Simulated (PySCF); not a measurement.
Gas-phase reaction: 2 SiF2(OH)2 + 2 SiH → O + (H2SiO)3 + SiF4

Method: PySCF energies plus ideal-gas RRHO corrections (1 bar). † marks an energy on the PBE0/def2-TZVP geometry and frequencies; other levels use their own. MP2 and CCSD(T) freeze the core. 6-31G* has spherical d functions here. Open shells (unrestricted): SiH (multiplicity 2), O (multiplicity 3); the rest are closed-shell singlets. Spin-orbit splitting is ignored; it lowers the true energy and changes the entropy of SiH, O. SiF2(OH)2, (H2SiO)3: computed as isolated molecules; such fragments, hydroxides, amides, oligomers or adducts are transient or little studied in the gas. MP2 isn't extrapolated to the basis-set limit. CCSD(T) isn't extrapolated to the basis-set limit.

HF/6-31G* gives ΔH°(298 K) = -500 kJ.

What do HF/def2-TZVP†, MP2/def2-TZVPP†, CCSD(T)/def2-SVP† give?

HF/def2-TZVP†: -488 kJ; MP2/def2-TZVPP†: -355 kJ; CCSD(T)/def2-SVP†: -334 kJ. For scale, ΔH°(298 K) is -500 kJ at this level, -354 kJ at ωB97M-V/def2-TZVP†, and runs from -500 to -254 kJ over the 18 levels computed († marks an energy on the PBE0/def2-TZVP geometry).
